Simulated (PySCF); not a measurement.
Gas-phase reaction: AlF3 + H2 + NH ⇌ AlF3.NH3

Method: PySCF energies plus ideal-gas RRHO corrections (1 bar). † marks an energy on the PBE0/def2-TZVP geometry and frequencies; other levels use their own. MP2 and CCSD(T) freeze the core. 6-31G* has spherical d functions here. Open shells (unrestricted): NH (multiplicity 3); the rest are closed-shell singlets. B3LYP is the form with VWN-RPA correlation. Adducts (AlF3.NH3) have no counterpoise correction, and HF, PBE, BLYP, B3LYP and PBE0 lack dispersion. AlF3.NH3: computed as isolated molecules; such fragments, hydroxides, amides, oligomers or adducts are transient or little studied in the gas. MP2 isn't extrapolated to the basis-set limit. CCSD(T) isn't extrapolated to the basis-set limit.

| level | ΔH°(298 K), kJ |
|---|---|
| B3LYP/6-31G* | [?] |
| B3LYP/def2-TZVP† | -541 |
| CCSD(T)/def2-SVP† | -551 |
| MP2/def2-TZVPP† | -576 |
| PBE0/def2-QZVP† | [?] |
| PBE0/def2-TZVP | [?] |
| r2SCAN/def2-TZVP† | [?] |
| ωB97M-V/def2-TZVP† | -568 |

Fill in the missing entries.


- B3LYP/6-31G*, ΔH°(298 K), kJ: -539
- PBE0/def2-QZVP†, ΔH°(298 K), kJ: -566
- PBE0/def2-TZVP, ΔH°(298 K), kJ: -563
- r2SCAN/def2-TZVP†, ΔH°(298 K), kJ: -556
